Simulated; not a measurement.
Energy per area of a face: (100) film, 3 layers, bare. Against the bulk crystal on the same in-plane k-mesh (and the ending's molecule); atoms relaxed in the symmetry of the start, in-plane lattice held, smallest surface cell. Spin was allowed only where a name says so.

Candidates: Ir (fcc), spin-polarised, net moment 0.0 μB; Al (fcc); Ca (fcc); Pd (fcc), spin-polarised, net moment 0.8 μB. Scalar-relativistic, no spin-orbit coupling.

Problem. Rank these by energy per area (lowest first), as the program with PBE gives it.

Solution. Ca (fcc) (0.46 J/m²), Al (fcc) (0.97 J/m²), Pd (fcc), spin-polarised, net moment 0.8 μB (1.5 J/m²), Ir (fcc), spin-polarised, net moment 0.0 μB (2.9 J/m²)
